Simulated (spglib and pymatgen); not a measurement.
**Mg5Pd2: a form to analyse**

The cell below is in an arbitrary setting: basis, origin, orientation and order of atoms are not standard.

```
Mg5Pd2
1.0
   -4.65028     4.60824    -4.86840
   -3.00507     4.25131     6.89456
    5.42685     3.18754   -15.83882
Mg Pd
20 8
Direct
  0.29781   0.64132   0.50414
  0.02543   0.79988   0.27652
  0.71853   0.79988   0.08342
  0.18511   0.22060   0.43024
  0.92461   0.64132   0.50414
  0.97502   0.22060   0.89033
  0.34533   0.22060   0.08342
  0.47502   0.22060   0.89033
  0.18511   0.84035   0.43024
  0.23152   0.22060   0.69723
  0.80485   0.60085   0.81050
  0.34533   0.79988   0.08342
  0.71853   0.22060   0.08342
  0.14519   0.84035   0.97016
  0.60472   0.22060   0.69723
  0.76494   0.22060   0.35041
  0.60472   0.64132   0.69723
  0.23152   0.64132   0.69723
  0.76494   0.60085   0.35041
  0.65223   0.79988   0.27652
  0.55836   0.22060   0.55700
  0.47006   0.85304   0.64529
  0.39169   0.22060   0.22366
  0.84754   0.22060   0.76781
  0.10250   0.22060   0.01285
  0.10250   0.58816   0.01285
  0.47998   0.58816   0.13537
  0.84754   0.85304   0.76781
```

Problem. Determine the space group and list the independent atoms.

Solution. Hexagonal, point group 6/mmm, Pearson symbol hP28; the primitive cell holds 28 atoms. Sites, in one of the equivalent choices of origin:

Space group P6₃/mmc (No. 194); a = b = 8.639 Å, c = 8.159 Å, α = β = 90.00°, γ = 120.00°

```tsv
atom	site	symmetry	x	y	z
Mg	2a	-3m.	0.0000	0.0000	0.0000
Mg	6h	mm2	0.0798	0.5399	0.2500
Mg	12k	.m.	0.3862	0.1931	0.0634
Pd	2d	-6m2	0.6667	0.3333	0.2500
Pd	6h	mm2	0.1225	0.2450	0.2500
```

Structure: Materials Project mp-2406, relaxed with DFT. (spglib and pymatgen; tolerance 0.01 Å.)
